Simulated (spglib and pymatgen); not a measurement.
## Ce$_{2}$Mg$_{17}$ in P6₃/mmc

```cif
data_Ce4Mg34
_chemical_formula_sum 'Ce4 Mg34'
_space_group_name_H-M_alt 'P63/mmc'
_space_group_IT_number 194
_space_group_name_Hall '-P 6c 2c'
_cell_length_a 10.31898
_cell_length_b 10.31898
_cell_length_c 10.15652
_cell_angle_alpha 90.000
_cell_angle_beta 90.000
_cell_angle_gamma 120.000
loop_
_atom_site_label
_atom_site_type_symbol
_atom_site_symmetry_multiplicity
_atom_site_Wyckoff_symbol
_atom_site_fract_x
_atom_site_fract_y
_atom_site_fract_z
_atom_site_occupancy
Ce1 Ce 2 b 0.00000 0.00000 0.25000 1
Ce2 Ce 2 d 0.66667 0.33333 0.25000 1
Mg1 Mg 6 g 0.50000 0.50000 0.50000 1
Mg2 Mg 12 k 0.33048 0.16524 0.00210 1
Mg3 Mg 12 j 0.00486 0.33777 0.25000 1
Mg4 Mg 4 f 0.33333 0.66667 0.10530 1
```

Problem. How many optical modes are there at Γ, of which symmetry, and which show in IR and Raman spectra?

Solution. Point group 6/mmm, 38 atoms in the primitive cell, 114 modes. Γ = 5A1g + 3A2g + 6B1g + 2B2g + 6E1g + 10E2g + 3A1u + 8A2u + 4B1u + 7B2u + 13E1u + 9E2u. Acoustic: A2u + E1u. IR active: 7A2u + 12E1u. Raman active: 5A1g + 6E1g + 10E2g. Silent: 3A2g + 6B1g + 2B2g + 3A1u + 4B1u + 7B2u + 9E2u. (Labels as in phonopy's character tables, standard setting.)

Problem. Which tensor components does the point group allow?

Solution. 
| Property | Value |
|---|---|
| Point group | 6/mmm |
| Centre of inversion | yes |
| Chiral (Sohncke) group | no |
| Spontaneous polarisation | forbidden |
| Dielectric tensor | 2 independent; non-zero ε11, ε22, ε33 |
| Piezoelectric tensor | all zero |
| Elastic tensor | 5 independent; non-zero C11, C12, C13, C22, C23, C33, C44, C55, C66 |

(Cartesian frame: a along x, b in the xy plane; Voigt indices.)

The structure is the DFT-relaxed one (GGA, GGA+U or r2SCAN) of Materials Project entry mp-680564. Worked out with spglib and pymatgen to 0.01 Å.
